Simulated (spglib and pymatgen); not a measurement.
RbPbF3 structure problem

Space group Pm-3m (No. 221); a = b = c = 4.8617 Å, α = β = γ = 90.00°

| atom | site | symmetry | x | y | z |
|---|---|---|---|---|---|
| Rb | 1a | m-3m | 0.0000 | 0.0000 | 0.0000 |
| Pb | 1b | m-3m | 0.5000 | 0.5000 | 0.5000 |
| F | 3c | 4/mm.m | 0.0000 | 0.5000 | 0.5000 |

Q: Treat the ions as point charges Rb +1, Pb +2, F -1: what are the Madelung potentials and the lattice sum per formula unit?

A: Ewald energy -36.66 eV per RbPbF3 (-3537 kJ/mol). Potentials: Rb (1a) -7.98 V, Pb (1b) -18.33 V, F (3c) 9.56 V (zero of potential: the cell average). This is the point-charge term alone, without repulsion, polarisation or covalency.

Structure: Materials Project mp-21043, relaxed with DFT. Worked out with spglib and pymatgen to 0.01 Å.
